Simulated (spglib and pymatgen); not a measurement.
Space group P6₃22 (No. 182); a = 5.7547 Å, b = 5.7547 Å, c = 12.2667 Å, α = 90.00°, β = 90.00°, γ = 120.00°

```
atom  site  symmetry       x       y       z
----  ----  --------  ------  ------  ------
Ta      2a       32.  0.0000  0.0000  0.0000
Ta      4f       3..  0.6667  0.3333  0.0031
Cr      2c       3.2  0.3333  0.6667  0.2500
S      12i         1  0.0015  0.3333  0.1282
```

Problem. List the strongest reflections for Cu Kα radiation (λ = 1.54184 Å).

Solution. Simulated powder pattern, Cu Kα, λ = 1.54184 Å (kinematic, ideal powder, no thermal factors, no anomalous dispersion; the 30 strongest lines at most, above 1 %, up to 2θ = 90°):

```csv
2θ (°),I/Imax (%),hkl
14.44,100,(0002)
19.22,2.7,(1 0 -1 1)
28.23,2.4,(1 0 -1 3)
29.12,13,(0004)
31.08,54,(1 1 -2 0)
31.95,6.0,(1 1 -2 1)
34.43,83,(1 1 -2 2)
38.25,4.0,(1 1 -2 3)
43.11,88,(1 1 -2 4)
44.31,7.5,(0006)
48.78,1.3,(1 1 -2 5)
55.11,21,(1 1 -2 6)
55.30,27,(3 0 -3 0)
57.47,19,(3 0 -3 2)
60.37,6.8,(0008)
63.71,10,(3 0 -3 4)
64.80,7.2,(2 2 -4 0)
66.79,13,(2 2 -4 2)
69.46,12,(1 1 -2 8)
72.58,19,(2 2 -4 4)
73.45,11,(3 0 -3 6)
77.87,1.2,(0 0 0 10)
81.87,7.2,(2 2 -4 6)
86.19,7.1,(1 1 -2 10)
86.35,16,(3 0 -3 8)
```

Structure: Materials Project mp-1189011, relaxed with DFT. By spglib and pymatgen, symprec 0.01 Å.
